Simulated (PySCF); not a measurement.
Gas-phase reaction: 5 CH3SH → 5 H2S + C3H4 (allene) + 2 CH3

Method: PySCF energies plus ideal-gas RRHO corrections (1 bar). † marks an energy on the PBE0/def2-TZVP geometry and frequencies. MP2 and CCSD(T) freeze the core. Open shells (unrestricted): CH3 (multiplicity 2); the rest are closed-shell singlets. MP2 isn't extrapolated to the basis-set limit. CCSD(T) isn't extrapolated to the basis-set limit.

HF/def2-TZVP† gives ΔH°(298 K) = 331 kJ.

What do LDA/def2-TZVP†, CCSD(T)/def2-SVP†, MP2/def2-SVP† give?

LDA/def2-TZVP†: 623 kJ; CCSD(T)/def2-SVP†: 446 kJ; MP2/def2-SVP†: 484 kJ. For scale, ΔH°(298 K) is 331 kJ at this level, 505 kJ at ωB97M-V/def2-TZVP†, and runs from 331 to 644 kJ over the 20 levels computed.
